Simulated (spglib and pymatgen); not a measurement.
```yaml
crystal:
  lattice:
    - [-2.13992, 2.13992, 5.33419]
    - [2.13992, -2.13992, 5.33419]
    - [2.13992, 2.13992, -5.33419]
  atoms:
    - { symbol: La, position: [0.99719, 0.99719, 0.00000] }
    - { symbol: Al, position: [0.40289, 0.40289, 0.00000] }
    - { symbol: Al, position: [0.24655, 0.74655, 0.50000] }
    - { symbol: Al, position: [0.74655, 0.24655, 0.50000] }
    - { symbol: Cu, position: [0.63082, 0.63082, 0.00000] }
```

### Question
Convert this structure to an XYZ file.

### Answer

```xyz
5
Lattice="-2.1399 2.1399 5.3342 2.1399 -2.1399 5.3342 2.1399 2.1399 -5.3342" Properties=species:S:1:pos:R:3 pbc="T T T"
La     0.0000     0.0000    10.6384
Al     0.0000     0.0000     4.2982
Al     2.1399     0.0000     2.6303
Al     0.0000     2.1399     2.6303
Cu     0.0000     0.0000     6.7298
```

Structure: Materials Project mp-1070573, relaxed with DFT. By spglib and pymatgen, symprec 0.01 Å.
